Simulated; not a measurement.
Space group I4/mmm (No. 139); a = b = 7.052 Å, c = 4.072 Å, α = β = γ = 90.00°

| atom | site | symmetry | x | y | z |
|---|---|---|---|---|---|
| Ge | 8h | m.2m | 0.1785 | 0.1785 | 0.0000 |

Q: Expand the sites to the full conventional cell.

A: 8 atoms, in fractional coordinates:

```csv
atom,x,y,z
Ge,0.1785,0.1785,0.0000
Ge,0.1785,0.8215,0.0000
Ge,0.3215,0.3215,0.5000
Ge,0.3215,0.6785,0.5000
Ge,0.6785,0.3215,0.5000
Ge,0.6785,0.6785,0.5000
Ge,0.8215,0.1785,0.0000
Ge,0.8215,0.8215,0.0000
```

Relaxed structure: PBE, not spin-polarised, no dispersion term. The cell is a decorated prototype, which may or may not be a known phase. Worked out with spglib and pymatgen to 0.01 Å.
